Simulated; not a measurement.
Space group P-6m2 (No. 187); a = b = 3.4839 Å, c = 2.4884 Å, α = β = 90.00°, γ = 120.00°

```
atom  site  symmetry       x       y       z
----  ----  --------  ------  ------  ------
Ni      1a      -6m2  0.0000  0.0000  0.0000
Si      1f      -6m2  0.6667  0.3333  0.5000
```

Q: Which reflections appear in the electron diffraction pattern down [110]?

A: one of each Friedel pair, out to 0.99 1/Å (kinematic intensities, thin crystal, no double diffraction; above 0.5 % of the strongest):

```tsv
hkl	g (1/Å)	d (Å)	I (%)
1 -1 0	0.331	3.017	81
001	0.402	2.488	5.0
1 -1 1	0.521	1.920	100
1 -1 -1	0.521	1.920	100
2 -2 0	0.663	1.509	23
2 -2 1	0.775	1.290	41
2 -2 -1	0.775	1.290	41
002	0.804	1.244	49
1 -1 2	0.869	1.150	13
1 -1 -2	0.869	1.150	13
3 -3 0	0.994	1.006	29
```

The structure was relaxed: PBE, not spin-polarised, no dispersion term. This is a model phase: the elements were set into a structure type, and it need not exist. Worked out with spglib and pymatgen to 0.01 Å.
